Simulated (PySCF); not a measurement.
Gas-phase reaction: 6 CH2F = CH2FCF3 + 2 HF + C4H8 (trans-2-butene)

Method: PySCF energies plus ideal-gas RRHO corrections (1 bar). † marks an energy on the PBE0/def2-TZVP geometry and frequencies; other levels use their own. CCSD(T) freezes the core. 6-31G* has spherical d functions here. Open shells (unrestricted): CH2F (multiplicity 2); the rest are closed-shell singlets. B3LYP is the form with VWN-RPA correlation. CH2F: computed as isolated molecules; such fragments, hydroxides, amides, oligomers or adducts are transient or little studied in the gas. CCSD(T) isn't extrapolated to the basis-set limit. The harmonic model lacks anharmonicity and excited electronic states, which grow with temperature; levels with a mode under 35 cm⁻¹ are left out. Internal rotation in CH2FCF3, C4H8 (trans-2-butene) is treated as a harmonic vibration of one conformer, which makes the entropy rough.

ΔH° and ΔS° at 298 K: B3LYP/6-31G* -1140 kJ, -455 J/K; B3LYP/def2-TZVP† -1147 kJ, -461 J/K; BLYP/def2-TZVP† -1114 kJ, -461 J/K; CCSD(T)/def2-SVP† -1249 kJ, -461 J/K; HF/6-31G* -899 kJ, -455 J/K.

**Question.** With the heat capacities included, give log10 K (1 bar) at 500, 600, 800, 1600, 2500 K from B3LYP/6-31G*, B3LYP/def2-TZVP†, BLYP/def2-TZVP†, CCSD(T)/def2-SVP†, HF/6-31G*.

**Answer.** 
```csv
T (K),B3LYP/6-31G*,B3LYP/def2-TZVP†,BLYP/def2-TZVP†,CCSD(T)/def2-SVP†,HF/6-31G*
500,95.2,95.7,92.2,106.4,70.1
600,75.4,75.7,72.8,84.6,54.5
800,50.6,50.8,48.6,57.4,35.0
1600,13.9,13.7,12.6,17.1,6.1
2500,1.0,0.7,0.0,2.9,-4.0
```
